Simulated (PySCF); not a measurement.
isopropyl alcohol (C3H8O), singlet, geometry from GFN2-xTB. Base run: PySCF with MP2/STO-3G.

The PySCF input:
```python
from pyscf import gto, scf, mp

mol = gto.Mole()
mol.atom = '''
    O     0.01565662    1.36964409   -0.14121282
    C    -0.00415207    0.04843681    0.36666622
    H     0.87015861    1.76729649    0.05629399
    H     0.00798446    0.08449752    1.47036075
    C    -1.30897925   -0.58995783   -0.09524121
    C     1.20696879   -0.75039397   -0.11491209
    H    -1.32488141   -0.64502285   -1.18041357
    H     1.22241289   -0.77763018   -1.20224457
    H    -2.14808903    0.01795062    0.23068122
    H     2.13254859   -0.29510895    0.23533859
    H    -1.40790462   -1.58940028    0.31842772
    H     1.15949281   -1.76824509    0.26218081
'''
mol.basis = 'sto-3g'
mol.verbose = 4
mol.build()

mf = scf.RHF(mol)
mf.kernel()

pt = mp.MP2(mf, frozen=4)
pt.kernel()
print('E(MP2) = %.10f' % pt.e_tot)
mf.analyze()
```

Each row names what was changed in the base input (with any setting that the change needs).

```
change              basis functions      E (Eh)  MP2 correlation (Eh)  SCF-reference HOMO (eV)  SCF-reference HOMO-LUMO gap (eV)  SCF-reference dipole (D)
------------------  ---------------  ----------  --------------------  -----------------------  --------------------------------  ------------------------
base                             28  -190.90070              -0.18744                    -9.31                             24.45                      1.42
basis = pcseg-0                  52         ___                   ___                      ___                               ___                       ___
basis = 3-21G                    52  -192.43902              -0.39212                   -11.38                             18.15                      1.89
basis = def2-SV(P)               72  -193.51373              -0.56619                   -11.83                             16.37                      1.79
basis = 6-31G*                   72         ___                   ___                      ___                               ___                      1.74
basis = 6-31+G*                 ___         ___                   ___                   -11.83                               ___                      1.89
basis = 6-31G**                  96  -193.75064              -0.61919                   -11.65                             17.53                      1.72
basis = pc-1                     96  -193.69752              -0.62653                   -11.85                             16.12                      1.83
basis = pcseg-1                  96  -193.69527              -0.62652                   -11.85                             16.01                      1.84
basis = def2-SVP                 96  -193.60220              -0.62372                   -11.76                             16.32                      1.74
basis = 6-311G**                ___         ___                   ___                      ___                               ___                      1.72
basis = 6-311++G**              144  -193.84730              -0.66932                   -11.83                             12.93                      1.85
basis = def2-SVPD               147  -193.64541              -0.65404                   -11.89                             14.48                      1.77
```

Question: Complete the blanks.

Answer: 
- basis = pcseg-0, E (Eh): -192.94395
- basis = pcseg-0, MP2 correlation (Eh): -0.40002
- basis = pcseg-0, SCF-reference HOMO (eV): -11.71
- basis = pcseg-0, SCF-reference HOMO-LUMO gap (eV): 16.73
- basis = pcseg-0, SCF-reference dipole (D): 2.14
- basis = 6-31G*, E (Eh): -193.68196
- basis = 6-31G*, MP2 correlation (Eh): -0.56883
- basis = 6-31G*, SCF-reference HOMO (eV): -11.67
- basis = 6-31G*, SCF-reference HOMO-LUMO gap (eV): 17.55
- basis = 6-31+G*, basis functions: 88
- basis = 6-31+G*, E (Eh): -193.69664
- basis = 6-31+G*, MP2 correlation (Eh): -0.57725
- basis = 6-31+G*, SCF-reference HOMO-LUMO gap (eV): 14.00
- basis = 6-311G**, basis functions: 120
- basis = 6-311G**, E (Eh): -193.83812
- basis = 6-311G**, MP2 correlation (Eh): -0.66443
- basis = 6-311G**, SCF-reference HOMO (eV): -11.73
- basis = 6-311G**, SCF-reference HOMO-LUMO gap (eV): 15.77

Totals compare only among sets that treat the same electrons; sets with core potentials leave the core out.
